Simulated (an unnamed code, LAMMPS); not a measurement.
# Relaxing amorphous 50SiO2-50GeO2 (mol %) (96 atoms), part 2 of 4

Wanted: the relaxed structure of amorphous 50SiO2-50GeO2 (mol %) (96 atoms) and its electronic structure.

unnamed code; Kohn-Sham DFT, PBE, PAW (set soft_2), plane waves.

The cell: 16 Si, 16 Ge and 64 O. The quench rate of 50 K/ps is many orders above laboratory rates. The network of bonds at the start is that of the classical potential that made the cell. Sampling is at Γ alone, for a cell whose shortest periodic width is 11 Å.

So far. Step 3 (Single point at the start): The r.m.s. force component of 0.75 eV/Å sets the starting point.

## 4. Cell and atoms relaxed

Cell and atoms are freed together, to release stress as well as forces.

Input file input.yaml:

```yaml
crystal:
  lattice:
    - [11.4145, 0.0, 0.0]
    - [0.0, 11.4145, 0.0]
    - [0.0, 0.0, 11.4145]
  atoms:
    [... the 96 atom lines of step 3 ...]
kpoints:
  mp_grid: { grid: [1, 1, 1] }
hamiltonian:
  xc: pbe
scf:
  occupations: { method: fermi_dirac, width: 0.025 }
output:
  forces: true
relax:
  f_tol: 0.04
  max_steps: 250
  cell: {}
```

On the command line:

```console
$ dft run input.yaml --threads 4 --pin off --max-ram 8192MiB --backend cpu --events-out ev --progress --plain --runs-dir out
```

Numbers of over 12 decimals in the logs are rounded to 6 here.

Log:

```text
[...]
Crystal: 96 atoms, lattice volume = 1487.204 Å³
Basis set: ecut = 420 eV, 28991 PW (Γ), exchange–correlation on 160×160×160 points (8 copies of the dense FFT grid, shifted against one another)
Bands: 432, of which v1, the nominal top of the filled ones, is band 336 counted from 1 (335 counted from 0)
Symmetry: 1 space group operations
[...]
k-points: 1
[...]
SCF iter   1: F=—  HF=-115244.798846 eV  |F-HF|=—  |Δ(HF+E_count)|=         —  Δρ=2.53e-3  dr2=1.07e-1  ethr=1.77e-3  ⟨swp⟩=5.0  Hψ=1659  notcnv=0  defer=80
[...]
SCF iter   9: F=-115244.813619 eV  HF=-115244.813619 eV  |F-HF|=4.55e-8  |Δ(HF+E_count)|=   1.76e-7  Δρ=2.20e-6  dr2=6.94e-8  ethr=1.49e-11  ⟨swp⟩=3.0  Hψ=1366  notcnv=0
SCF 1 converged in 9 iterations: F = -115244.813619 eV  dr2 = 6.94e-8
[...]
relax step   1: F+E_penalty+E_count = -115244.81361891 eV  Δ(F+E_penalty+E_count) = +0.000e0 eV  max|allowed force component| = 2.416e0 eV/Å  Δτ_max = 0.0000 Å  P = +2.503 GPa  Ω = 1487.204 Å³  (9 SCF iters, dr2 threshold 1.00e-7 eV, accepted)
[... from here on, the SCF cycles and remarks between the steps are left out ...]
relax step   2: F+E_penalty+E_count = -115247.93941031 eV  Δ(F+E_penalty+E_count) = -3.126e0 eV  max|allowed force component| = 1.412e0 eV/Å  Δτ_max = 0.1092 Å  P = +1.336 GPa  Ω = 1483.180 Å³  energy of the carried Pulay correction = +1.346e-2 eV  (8 SCF iters, dr2 threshold 9.60e-6 eV, accepted)
relax step   3: F+E_penalty+E_count = -115251.07056278 eV  Δ(F+E_penalty+E_count) = -3.131e0 eV  max|allowed force component| = 5.906e-1 eV/Å  Δτ_max = 0.1949 Å  P = -0.295 GPa  Ω = 1450.641 Å³  energy of the carried Pulay correction = +1.236e-1 eV  (8 SCF iters, dr2 threshold 9.60e-6 eV, accepted)
relax step   4: F+E_penalty+E_count = -115251.69242290 eV  Δ(F+E_penalty+E_count) = -6.219e-1 eV  max|allowed force component| = 2.519e-1 eV/Å  Δτ_max = 0.2000 Å  P = -0.117 GPa  Ω = 1435.026 Å³  energy of the carried Pulay correction = +1.773e-1 eV  (8 SCF iters, dr2 threshold 9.60e-6 eV, accepted)
relax step   5: F+E_penalty+E_count = -115251.96298882 eV  Δ(F+E_penalty+E_count) = -2.706e-1 eV  max|allowed force component| = 1.526e-1 eV/Å  Δτ_max = 0.2000 Å  P = -0.053 GPa  Ω = 1426.513 Å³  energy of the carried Pulay correction = +2.069e-1 eV  (8 SCF iters, dr2 threshold 3.97e-6 eV, accepted)
relax step   6: F+E_penalty+E_count = -115252.11973983 eV  Δ(F+E_penalty+E_count) = -1.568e-1 eV  max|allowed force component| = 1.375e-1 eV/Å  Δτ_max = 0.2000 Å  P = +0.009 GPa  Ω = 1417.789 Å³  energy of the carried Pulay correction = +2.373e-1 eV  (8 SCF iters, dr2 threshold 1.46e-6 eV, accepted)
relax step   7: F+E_penalty+E_count = -115252.21691894 eV  Δ(F+E_penalty+E_count) = -9.718e-2 eV  max|allowed force component| = 2.228e-1 eV/Å  Δτ_max = 0.2000 Å  P = +0.004 GPa  Ω = 1412.507 Å³  energy of the carried Pulay correction = +2.558e-1 eV  (8 SCF iters, dr2 threshold 1.18e-6 eV, accepted)
relax step   8: F+E_penalty+E_count = -115252.27778625 eV  Δ(F+E_penalty+E_count) = -6.087e-2 eV  max|allowed force component| = 3.070e-1 eV/Å  Δτ_max = 0.1953 Å  P = -0.220 GPa  Ω = 1407.539 Å³  energy of the carried Pulay correction = +2.733e-1 eV  (8 SCF iters, dr2 threshold 3.10e-6 eV, accepted)
relax step   9: F+E_penalty+E_count = -115252.36568160 eV  Δ(F+E_penalty+E_count) = -8.790e-2 eV  max|allowed force component| = 5.723e-2 eV/Å  Δτ_max = 0.1855 Å  P = -0.035 GPa  Ω = 1405.551 Å³  energy of the carried Pulay correction = +2.803e-1 eV  (8 SCF iters, dr2 threshold 5.89e-6 eV, accepted)
relax step  10: F+E_penalty+E_count = -115252.37652920 eV  Δ(F+E_penalty+E_count) = -1.085e-2 eV  max|allowed force component| = 2.131e-2 eV/Å  Δτ_max = 0.0642 Å  P = -0.004 GPa  Ω = 1404.572 Å³  energy of the carried Pulay correction = +2.838e-1 eV  (8 SCF iters, dr2 threshold 2.05e-7 eV, accepted)
relax step  11: F+E_penalty+E_count = -115252.22705886 eV  Δ(F+E_penalty+E_count) = +1.495e-1 eV  max|allowed force component| = 2.094e-2 eV/Å  Δτ_max = 0.0000 Å  P = -0.241 GPa  Ω = 1404.572 Å³  stress off target by 3.67e-1 GPa  SCF on the basis re-selected at this cell (its energy is not comparable with the rows above)  (8 SCF iters)
relax step  12: F+E_penalty+E_count = -115252.25938597 eV  Δ(F+E_penalty+E_count) = -3.233e-2 eV  max|allowed force component| = 3.647e-2 eV/Å  Δτ_max = 0.0396 Å  P = +0.039 GPa  Ω = 1397.284 Å³  energy of the carried Pulay correction = +2.386e-2 eV  (8 SCF iters, dr2 threshold 3.37e-7 eV, accepted)
relax step  13: F+E_penalty+E_count = -115252.25861885 eV  Δ(F+E_penalty+E_count) = +7.671e-4 eV  max|allowed force component| = 7.941e-3 eV/Å  Δτ_max = 0.0187 Å  P = -0.003 GPa  Ω = 1397.920 Å³  energy of the carried Pulay correction = +2.183e-2 eV  (8 SCF iters, dr2 threshold 1.84e-8 eV, accepted)
relax step  14: F+E_penalty+E_count = -115252.23848468 eV  Δ(F+E_penalty+E_count) = +2.013e-2 eV  max|allowed force component| = 7.983e-3 eV/Å  Δτ_max = 0.0000 Å  P = -0.021 GPa  Ω = 1397.920 Å³  stress off target by 4.04e-2 GPa  SCF on the basis re-selected at this cell (its energy is not comparable with the rows above)  (6 SCF iters)
[...]
SCF converged after 6 iterations
Free energy (F): -115252.238485 eV
[...]
Internal energy: -115252.238485 eV  (E = F + TS)
E sigma→0 (E₀):  -115252.238485 eV
Fermi energy:    4.061124 eV
[...]
--- Forces (eV/Å), atoms counted from 1 ---
  atom   1  Si    -0.00094087     0.00180453     0.00292517
  atom   2  Si     0.00534659     0.00658802    -0.00395246
  atom   3  Si     0.00002102     0.00559153     0.00100734
  atom   4  Si    -0.00198062     0.00393308     0.00440966
  atom   5  Si     0.00382841     0.00635074    -0.00658789
  atom   6  Si    -0.00086261    -0.00199206     0.00441790
  atom   7  Si    -0.00060214    -0.00293493     0.00175825
  atom   8  Si     0.00154676    -0.00249755    -0.00512276
  atom   9  Si    -0.00436840    -0.00262454     0.00339959
  atom  10  Si    -0.00012597     0.00328728    -0.00410103
  atom  11  Si    -0.00074745    -0.00466597     0.00319917
  atom  12  Si     0.00218180    -0.00429259    -0.00437382
  atom  13  Si    -0.00069181     0.00209644    -0.00522472
  atom  14  Si     0.00360224     0.00318314     0.00212432
[...]
atom  95  O     -0.00090360     0.00196410    -0.00006722
  atom  96  O      0.00071778     0.00423034     0.00046690
  max |Σ_I F_I| component: 3.46e-5 eV/Å
--- Stress (GPa, compression-positive) ---
       -0.035765      -0.000193      -0.009466
       -0.000193      -0.029221      -0.015227
       -0.009465      -0.015226       0.000830
  P = ⅓ Tr σ = -0.0214 GPa (-0.214 kbar)
--- Relaxed structure (12 steps of the walk, 12 accepted, 2 SCFs on fresh bases) ---
  F+E_penalty+E_count = -115252.23848468 eV   max|allowed force component| = 7.983e-3 eV/Å   (the final SCF, on the basis selected at the relaxed cell)
  cell:  # Å, volume = 1397.9199 Å³
    - [10.978764, -0.155587, -0.097176]
    - [-0.155587, 11.075868, -0.145925]
    - [-0.097176, -0.145925, 11.501222]
  atoms:
    - { symbol: Si, position: [0.495390, 0.235349, 0.640421] }
    - { symbol: Si, position: [0.454709, 0.154640, 0.894047] }
    - { symbol: Si, position: [0.827635, 0.118618, 0.685932] }
    - { symbol: Si, position: [0.223148, 0.962641, 0.221599] }
[...]
- { symbol: O, position: [0.624778, 0.606542, 0.075597] }
```

Elapsed: 3.5 min, on 4 threads of Arm Neoverse V2, shared host; peak memory 2 GiB; 14 min of CPU time.

Step by step:

| step | energy less that of the first step (eV) | largest force component (eV/Å) | pressure (GPa) | volume (Å³) |
| --- | --- | --- | --- | --- |
| 1 | 0.0000 | 2.4162 | 2.50 | 1487.20 |
| 2 | -3.1258 | 1.4122 | 1.34 | 1483.18 |
| 3 | -6.2569 | 0.5906 | -0.30 | 1450.64 |
| 4 | -6.8788 | 0.2519 | -0.12 | 1435.03 |
| 5 | -7.1494 | 0.1526 | -0.05 | 1426.51 |
| 6 | -7.3061 | 0.1375 | 0.01 | 1417.79 |
| 7 | -7.4033 | 0.2228 | 0.00 | 1412.51 |
| 8 | -7.4642 | 0.3070 | -0.22 | 1407.54 |
| 9 | -7.5521 | 0.0572 | -0.03 | 1405.55 |
| 10 | -7.5629 | 0.0213 | 0.00 | 1404.57 |
| 11* | -7.4134 | 0.0209 | -0.24 | 1404.57 |
| 12 | -7.4458 | 0.0365 | 0.04 | 1397.28 |
| 13 | -7.4450 | 0.0079 | 0.00 | 1397.92 |
| 14* | -7.4249 | 0.0080 | -0.02 | 1397.92 |

Relaxation steps marked * repeat the geometry before them on a plane-wave basis chosen anew for their cell, so energy and pressure can jump there.

| cell as run | before | after | change |
| --- | --- | --- | --- |
| a (Å) | 11.415 | 10.980 | -3.8 % |
| b (Å) | 11.415 | 11.078 | -2.9 % |
| c (Å) | 11.415 | 11.503 | +0.8 % |
| α (°) | 90.00 | 91.47 | +1.6 % |
| β (°) | 90.00 | 90.98 | +1.1 % |
| γ (°) | 90.00 | 91.61 | +1.8 % |
| volume (Å³/atom) | 15.49 | 14.56 | -6.0 % |

The atoms that moved most (Å, as changes of fractional coordinates times the final cell):

| atom | dx | dy | dz | length |
| --- | --- | --- | --- | --- |
| O93 | 0.626 | -0.262 | 0.485 | 0.834 |
| O83 | -0.330 | -0.016 | 0.674 | 0.751 |
| O68 | -0.006 | -0.647 | -0.141 | 0.662 |
| O80 | 0.538 | 0.218 | -0.156 | 0.601 |
| O55 | -0.214 | 0.075 | 0.541 | 0.586 |
| O85 | -0.036 | 0.313 | -0.466 | 0.563 |
| O70 | -0.386 | 0.059 | -0.405 | 0.562 |
| O43 | -0.267 | 0.363 | -0.324 | 0.555 |

The relaxation changed the energy by -77.3 meV/atom, and atoms moved by 0.33 Å r.m.s., 0.83 Å at most.

## 5. Structure statistics after relaxation

Bonds before and after, by the cutoffs listed below:

| pair | bonds before | bonds after | mean before (Å) | mean after (Å) | spread before (Å) | spread after (Å) |
| --- | --- | --- | --- | --- | --- | --- |
| O-Ge | 64 | 64 | 1.734 | 1.768 | 0.021 | 0.018 |
| O-Si | 64 | 64 | 1.626 | 1.636 | 0.019 | 0.015 |

Density 3.13 g/cm³, 14.56 Å³ an atom.

g(r), total and by pair (bins of 0.2 Å):

| r (Å) | total | O-O | O-Ge | O-Si | Ge-Ge | Ge-Si | Si-Si |
| --- | --- | --- | --- | --- | --- | --- | --- |
| 1.60 | 2.90 | 0.00 | 0.00 | 13.05 | 0.00 | 0.00 | 0.00 |
| 1.80 | 2.47 | 0.00 | 11.13 | 0.00 | 0.00 | 0.00 | 0.00 |
| 2.00 | 0.00 | 0.00 | 0.00 | 0.00 | 0.00 | 0.00 | 0.00 |
| 2.20 | 0.00 | 0.00 | 0.00 | 0.00 | 0.00 | 0.00 | 0.00 |
| 2.40 | 0.02 | 0.04 | 0.00 | 0.00 | 0.00 | 0.00 | 0.00 |
| 2.60 | 1.13 | 2.55 | 0.00 | 0.00 | 0.00 | 0.00 | 0.00 |
| 2.80 | 1.47 | 3.19 | 0.07 | 0.00 | 0.00 | 0.28 | 0.53 |
| 3.00 | 1.34 | 2.10 | 0.30 | 0.41 | 0.97 | 3.32 | 1.48 |
| 3.20 | 0.79 | 0.53 | 0.38 | 0.37 | 3.00 | 3.38 | 4.36 |
| 3.40 | 0.68 | 0.58 | 0.79 | 0.64 | 1.92 | 0.97 | 0.00 |
| 3.60 | 0.80 | 0.58 | 1.13 | 1.30 | 0.00 | 0.00 | 0.00 |
| 3.80 | 0.87 | 0.54 | 1.21 | 1.54 | 0.00 | 0.15 | 0.30 |
| 4.00 | 1.06 | 0.54 | 1.63 | 1.82 | 1.09 | 0.27 | 0.28 |
| 4.20 | 1.17 | 0.55 | 1.84 | 1.73 | 0.99 | 1.23 | 1.23 |
| 4.40 | 1.20 | 1.00 | 1.44 | 1.46 | 0.68 | 1.23 | 0.90 |
| 4.60 | 0.95 | 0.99 | 1.05 | 0.67 | 0.83 | 1.53 | 0.83 |
| 4.80 | 1.01 | 1.25 | 0.76 | 0.47 | 1.91 | 1.22 | 2.12 |
| 5.00 | 0.95 | 1.25 | 0.63 | 0.65 | 0.87 | 0.86 | 1.19 |
| 5.20 | 1.11 | 1.44 | 0.78 | 0.76 | 1.11 | 1.22 | 1.28 |
| 5.40 | 1.21 | 1.48 | 0.84 | 1.00 | 1.34 | 1.50 | 1.04 |

Bonds by pair of elements; cutoffs follow the first minimum of g(r), held within bounds set by covalent radii, and pairs that aren't listed don't count as bonded:

| pair A-B | cutoff (Å) | bonds | mean length (Å) | spread (Å) | shortest (Å) | B about A | A about B |
| --- | --- | --- | --- | --- | --- | --- | --- |
| O-Ge | 2.17 | 64 | 1.77 | 0.018 | 1.73 | 1 | 4 |
| O-Si | 2.08 | 64 | 1.64 | 0.015 | 1.60 | 1 | 4 |

How many atoms have how many bonded neighbours:

| element | mean | 2 | 4 |
| --- | --- | --- | --- |
| Ge | 4 | 0 | 16 |
| O | 2 | 64 | 0 |
| Si | 4 | 0 | 16 |

Bond angles, per cent of each kind in bins of 5°:

| angle (°) | O-Ge-O | O-Si-O | Ge-O-Si | Ge-O-Ge | Si-O-Si |
| --- | --- | --- | --- | --- | --- |
| 90–95 | 1.0 | 0.0 | 0.0 | 0.0 | 0.0 |
| 95–100 | 4.2 | 1.0 | 0.0 | 0.0 | 0.0 |
| 100–105 | 16.7 | 14.6 | 0.0 | 0.0 | 0.0 |
| 105–110 | 32.3 | 36.5 | 0.0 | 0.0 | 0.0 |
| 110–115 | 29.2 | 42.7 | 2.8 | 7.1 | 0.0 |
| 115–120 | 13.5 | 5.2 | 5.6 | 7.1 | 0.0 |
| 120–125 | 2.1 | 0.0 | 11.1 | 7.1 | 14.3 |
| 125–130 | 0.0 | 0.0 | 16.7 | 28.6 | 0.0 |
| 130–135 | 1.0 | 0.0 | 13.9 | 14.3 | 7.1 |
| 135–140 | 0.0 | 0.0 | 11.1 | 7.1 | 14.3 |
| 140–145 | 0.0 | 0.0 | 13.9 | 7.1 | 0.0 |
| 145–150 | 0.0 | 0.0 | 8.3 | 14.3 | 14.3 |
| 150–155 | 0.0 | 0.0 | 5.6 | 7.1 | 35.7 |
| 155–160 | 0.0 | 0.0 | 5.6 | 0.0 | 0.0 |
| 160–165 | 0.0 | 0.0 | 2.8 | 0.0 | 7.1 |
| 165–170 | 0.0 | 0.0 | 0.0 | 0.0 | 7.1 |
| 170–175 | 0.0 | 0.0 | 2.8 | 0.0 | 0.0 |

Bond angles (no mean is given where the spread exceeds 20°):

| angle | count | mean (°) | spread (°) |
| --- | --- | --- | --- |
| O-Ge-O | 96 | 109 | 5.9 |
| O-Si-O | 96 | 110 | 3.9 |
| Ge-O-Si | 36 | 137 | 13.5 |
| Ge-O-Ge | 14 | 132 | 11 |
| Si-O-Si | 14 | 145 | 12.6 |

Oxygen atoms by the number of network formers (Si, P, Ge, B, Al, As, Ga) bound to them:

| network formers bound to O | O atoms | per cent |
| --- | --- | --- |
| 0 | 0 | 0 |
| 1 | 0 | 0 |
| 2 | 64 | 100 |

Network units: each former by its oxygen neighbours and how many of them bridge to another former:

| former | O neighbours | bridging O | atoms |
| --- | --- | --- | --- |
| Si | 4 | 4 | 16 |
| Ge | 4 | 4 | 16 |

Rings of the network by King's shortest-path rule, up to 12 atoms, one path for each pair of neighbours; H, halogens, alkali and alkaline-earth atoms are left out, and the last column divides by all other atoms, bonded or not:

| ring size (atoms) | rings | per network atom |
| --- | --- | --- |
| 8 | 7 | 0.073 |
| 10 | 14 | 0.146 |
| 12 | 13 | 0.135 |

By these cutoffs all Ge atoms have 4, all O atoms have 2 and all Si atoms have 4 bonded neighbours. The O-Ge-O angle averages 109° with a spread of 6°. 100 % of the oxygens bridge two formers (Si and Ge) and 0 % are non-bridging. The commonest Si unit has 4 oxygens, 4 of them shared with other formers (16 of 16 atoms). Rings of 10 atoms are the most common (41 % of those counted); sizes run from 8 to 12, where the search stops.

(Continued in part 3 of 4.)

[Logs are printed without paths, hosts, clocks, repeated set-up lines and the standing remarks that a program may print on its own settings, such as how far it seeks lower states.]

[Hosts, paths, dates, database ids (printed as entryN), source tags and the programs' standing remarks are cut or masked in the printed files.]
